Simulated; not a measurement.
Spin states of AlH3(NMe2Et), started from a rough parent molecule geometry. Each multiplicity (1, 3) was relaxed separately from this start (or a copy with other small noise):

```xyz
20

Al     1.5929    -0.2102     1.1982
H      1.4406    -1.7485     1.2886
H      2.8513     0.3002     0.4115
H      1.0095     0.7561     2.2990
C     -1.7293    -0.2963     1.1303
C     -1.0725    -0.6397    -0.1826
N      0.1711     0.0489    -0.3731
C      0.8464    -0.5044    -1.5565
C      0.0202     1.4646    -0.5038
H     -0.9740    -0.3416     1.9639
H     -2.2004     0.6688     1.1746
H     -2.5021    -1.0503     1.4061
H     -0.8054    -1.7008    -0.1811
H     -1.7321    -0.4466    -1.0190
H      1.1271    -1.5365    -1.4028
H      1.8087     0.0704    -1.7134
H      0.2198    -0.3779    -2.4158
H     -0.6155     1.7340    -1.3702
H     -0.4285     1.8695     0.4394
H      0.9721     1.9401    -0.5935
```

Charge 0. Energies are electronic, without zero-point terms. Runs at multiplicity 5 are not shown (unconverged, doubtful or too high), so this orders the listed states alone. The multiplicity alone is fixed; the spatial state is the one that the search reached.

Results with PBE0/def2-SVP (unrestricted):

```
state    ΔE (kcal/mol)  <S²>  point group                                                           bonding                              Hessian
-------  -------------  ----  -----------  ----------------------------------------------------------------  -----------------------------------
singlet            0.0  0.00           C1  same bonds, four-coordinate with largest angles of 117° and 117°                              minimum
triplet           72.8  2.00           C1            complex of C4H12AlN + H2 (closest contact H···H 2.7 Å)  minimum of the loosely bound pieces
```

- singlet: distances Al1–H2 1.611 Å, Al1–H3 1.610 Å, Al1–H4 1.608 Å, Al1–N7 2.093 Å; angles at Al1 99, 99, 103, 116, 117, 117°.
- triplet: distances Al1–H2 1.607 Å, Al1–N7 2.112 Å; angles at Al1 103°.

triplet: Which piece holds the spin is not read from the run.
triplet: Distances between the pieces and their soft modes are only loosely converged.
